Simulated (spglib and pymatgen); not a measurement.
```cif
data_Ag2Er2Sn2
_chemical_formula_sum 'Er2 Ag2 Sn2'
_space_group_name_H-M_alt 'P63mc'
_space_group_IT_number 186
_space_group_name_Hall 'P 6c -2c'
_cell_length_a 4.67278
_cell_length_b 4.67278
_cell_length_c 7.35590
_cell_angle_alpha 90.000
_cell_angle_beta 90.000
_cell_angle_gamma 120.000
loop_
_atom_site_label
_atom_site_type_symbol
_atom_site_symmetry_multiplicity
_atom_site_Wyckoff_symbol
_atom_site_fract_x
_atom_site_fract_y
_atom_site_fract_z
_atom_site_occupancy
Er1 Er 2 a 0.00000 0.00000 0.24465 1
Ag1 Ag 2 b 0.33333 0.66667 0.06363 1
Sn1 Sn 2 b 0.33333 0.66667 0.46472 1
```

### Question
Which lines does a powder of this crystal give with Cu Kα radiation (λ = 1.54184 Å)?

### Answer
Simulated powder pattern, Cu Kα, λ = 1.54184 Å (kinematic, ideal powder, no thermal factors, no anomalous dispersion; the 30 strongest lines at most, above 1 %, up to 2θ = 90°):

| 2θ (°) | d (Å) | I/Imax (%) | hkl |
|---|---|---|---|
| 21.96 | 4.047 | 4.9 | (1 0 -1 0) |
| 24.20 | 3.678 | 1.2 | (0002) |
| 25.12 | 3.546 | 11 | (1 0 -1 1) |
| 32.91 | 2.722 | 100 | (1 0 -1 2) |
| 38.53 | 2.336 | 77 | (1 1 -2 0) |
| 43.14 | 2.097 | 18 | (1 0 -1 3) |
| 46.02 | 1.972 | 1.1 | (1 1 -2 2) |
| 46.55 | 1.951 | 2.1 | (2 0 -2 1) |
| 49.57 | 1.839 | 4.5 | (0004) |
| 51.55 | 1.773 | 28 | (2 0 -2 2) |
| 54.83 | 1.674 | 6.4 | (1 0 -1 4) |
| 59.21 | 1.561 | 6.7 | (2 0 -2 3) |
| 61.97 | 1.497 | 1.7 | (2 1 -3 1) |
| 64.48 | 1.445 | 12 | (1 1 -2 4) |
| 66.17 | 1.412 | 26 | (2 1 -3 2) |
| 67.78 | 1.383 | 6.8 | (1 0 -1 5) |
| 69.01 | 1.361 | 3.2 | (2 0 -2 4) |
| 69.71 | 1.349 | 13 | (3 0 -3 0) |
| 72.89 | 1.298 | 7.1 | (2 1 -3 3) |
| 80.77 | 1.190 | 4.2 | (2 0 -2 5) |
| 81.93 | 1.176 | 4.1 | (2 1 -3 4) |
| 82.15 | 1.173 | 2.5 | (1 0 -1 6) |
| 82.59 | 1.168 | 8.2 | (2 2 -4 0) |

The structure is the DFT-relaxed one (GGA, GGA+U or r2SCAN) of Materials Project entry mp-569724. Analysis: spglib and pymatgen, 0.01 Å.
